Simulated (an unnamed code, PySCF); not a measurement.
Gas-phase reaction (SMILES): CO[Si](O)(O)O [trihydroxy(methoxy)silane] + O (H2O) + 3 [SiH4] (SiH4) -> CO (CH4O) [methanol] + 4 O[SiH3]; bond separation energy.

Each molecule is optimised on its own at B3LYP-D3(BJ)/def2-TZVP (unnamed code), one conformer each, not searched for the lowest. Cores are frozen in the correlated levels unless marked. No spin-orbit coupling. No relativistic terms. CBS marks a two-point X^-3 extrapolation of the correlation energy; Hartree-Fock from the larger set. Thermal terms are rigid-rotor harmonic-oscillator values from B3LYP-D3(BJ) frequencies (unnamed code or PySCF) at 298.15 K and 1 atm. 1 Eh = 627.5095 kcal/mol.

| species | E, CCSD(T)/CBS(cc-pV(T+d)Z,cc-pV(Q+d)Z) (unnamed code) (Eh) | E, wB97X-V/def2-TZVPD (unnamed code) (Eh) | H - E (Eh) |
|---|---|---|---|
| CO[Si](O)(O)O | -631.63412 | -632.31930 | 0.09575 |
| CO (CH4O) | -115.60979 | -115.73216 | 0.05533 |
| O (H2O) | -76.37426 | -76.43464 | 0.02495 |
| O[SiH3] | -366.68281 | -367.12513 | 0.04319 |
| [SiH4] (SiH4) | -291.45815 | -291.83995 | 0.03520 |

Work out ΔE and ΔH at 298.15 K at the first level, then ΔH at the second.


1. ΔE = [(-115.60979) + 4×(-366.68281)] - [(-631.63412) + (-76.37426) + 3×(-291.45815)] = 0.04180 Eh = 26.2 kcal/mol at CCSD(T)/CBS(cc-pV(T+d)Z,cc-pV(Q+d)Z).
2. The terms H - E add up to 0.00179 Eh, so ΔH = (0.04180 + (0.00179))×627.5095 = 27.4 kcal/mol.
3. At wB97X-V/def2-TZVPD the same steps give ΔE = 25.8 and ΔH = 26.9 kcal/mol, a shift of -0.5 from the first level.
4. These values are not checked against measurement here, since the tables used lack a sound gas-phase enthalpy of formation for at least one species.
